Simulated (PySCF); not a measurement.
Gas-phase reaction: 3 C4H10 (n-butane) + 2 N = 6 C2H4 + 2 NH3

Energies from PySCF, thermal terms from the rigid-rotor harmonic-oscillator model, ideal gas at 1 bar. The comparison is the NASA 1993 polynomial table, which mixes measured and estimated data. S°(298 K) at PBE0/def2-TZVP differs from the NASA 1993 table for C4H10 (n-butane) (-9 J/mol/K); whether the harmonic model or the table's entry is off was not settled. † marks an energy on the PBE0/def2-TZVP geometry and frequencies; other levels use their own. CCSD(T) freezes the core. Open shells (unrestricted): N (multiplicity 4); the rest are closed-shell singlets. B3LYP is the form with VWN-RPA correlation. CCSD(T) isn't extrapolated to the basis-set limit. The harmonic model lacks anharmonicity and excited electronic states, which grow with temperature; levels with a mode under 35 cm⁻¹ are left out. Internal rotation in C4H10 (n-butane) is treated as a harmonic vibration of one conformer, which makes the entropy rough.

```
level               ΔH°(298 K), kJ  minus table  ΔG°(1200 K), kJ
------------------  --------------  -----------  ---------------
table                       -344.9            -           -881.6
B3LYP/def2-TZVP†            -416.3        -71.4           -988.2
CCSD(T)/def2-SVP†           -156.7        188.2           -728.7
HF/def2-TZVP†                 85.4        430.3           -486.6
PBE0/def2-TZVP              -276.0         68.9           -847.9
r2SCAN/def2-TZVP†           -274.1         70.8           -846.1
ωB97M-V/def2-TZVP†          -318.5         26.4           -890.4
ωB97X-V/def2-TZVP†          -270.1         74.8           -842.1
```
